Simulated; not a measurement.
composition Mg2Zn, cell Mg32Zn16, held well above this temperature first [in the run: it was liquid; mean temperature 709 K (target 670 K)]; MD at a mean temperature of 709 K and a mean pressure of -1.2 GPa, 6.0 ps sampled (in preparation the cell's shape was held), k-points: one point, (1/4, 1/4, 1/4), no spin polarisation or spin-orbit coupling.

Prepared by CHGNet MD, then a few hundred DFT steps. The atoms began on random sites, so units and networks may differ from a laboratory melt's. Atoms moved only 2.4 Å² (mean square) in the hot stage, so mixing may be incomplete. The cell wasn't fully relaxed to the target pressure: the run's mean is -1.2 GPa. On the run's last frame a denser k-mesh moved the forces by 0.069 eV/Å rms, the static pressure by -0.06 GPa and the free energy by -10 meV/atom, which is about how far such values are converged. Warnings of the run: stress scf threshold loose, symmetry auto disabled.

Estimate the volume per atom; first peak of g(Mg-Mg); first peak of g(Mg-Zn) that the program with PBEsol returns for this input.


- volume per atom: 22.1 Å³
- first peak of g(Mg-Mg): 3.14 Å, height 2.8
- first peak of g(Mg-Zn): 2.82 Å, height 3.7
